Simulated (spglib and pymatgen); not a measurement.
```cif
data_Cr16Cu8Te32
_chemical_formula_sum 'Cr16 Cu8 Te32'
_space_group_name_H-M_alt 'Fd-3m :1'
_space_group_IT_number 227
_space_group_name_Hall 'F 4d 2 3 -1d'
_cell_length_a 11.19878
_cell_length_b 11.19878
_cell_length_c 11.19878
_cell_angle_alpha 90.000
_cell_angle_beta 90.000
_cell_angle_gamma 90.000
loop_
_atom_site_label
_atom_site_type_symbol
_atom_site_symmetry_multiplicity
_atom_site_Wyckoff_symbol
_atom_site_fract_x
_atom_site_fract_y
_atom_site_fract_z
_atom_site_occupancy
Cr1 Cr 16 d 0.62500 0.62500 0.62500 1
Cu1 Cu 8 a 0.00000 0.00000 0.00000 1
Te1 Te 32 e 0.38131 0.38131 0.38131 1
```

Q: Decompose the zone-centre vibrations into irreducible representations and say which are IR or Raman active.

A: Point group m-3m, 14 atoms in the primitive cell, 42 modes. Γ = A1g + Eg + T1g + 3T2g + 2A2u + 2Eu + 5T1u + 2T2u. Acoustic: T1u. IR active: 4T1u. Raman active: A1g + Eg + 3T2g. Silent: T1g + 2A2u + 2Eu + 2T2u. (Labels as in phonopy's character tables, standard setting.)

Structure: Materials Project mp-22625, relaxed with DFT. Worked out with spglib and pymatgen to 0.01 Å.
